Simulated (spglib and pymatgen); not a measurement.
## Sr3(AlAs2)2 in C2/c

Space group C2/c (No. 15); a = 13.5726 Å, b = 10.4725 Å, c = 6.8445 Å, α = γ = 90.00°, β = 90.56°

| atom | site | symmetry | x | y | z |
|---|---|---|---|---|---|
| Sr | 8f | 1 | 0.1224 | 0.1294 | 0.0383 |
| Sr | 4e | 2 | 0.0000 | 0.5982 | 0.2500 |
| Al | 8f | 1 | 0.2049 | 0.3767 | 0.4186 |
| As | 8f | 1 | 0.1168 | 0.1758 | 0.5244 |
| As | 8f | 1 | 0.1593 | 0.4183 | 0.0749 |

**Question.** Decompose the zone-centre vibrations into irreducible representations and say which are IR or Raman active.

**Answer.** Point group 2/m, 18 atoms in the primitive cell, 54 modes. Γ = 13Ag + 14Bg + 13Au + 14Bu. Acoustic: Au + 2Bu. IR active: 12Au + 12Bu. Raman active: 13Ag + 14Bg. Silent: none. (Labels as in phonopy's character tables, standard setting.)

Coordinates from mp-1189305 of the Materials Project (computed, not measured). (spglib and pymatgen; tolerance 0.01 Å.)
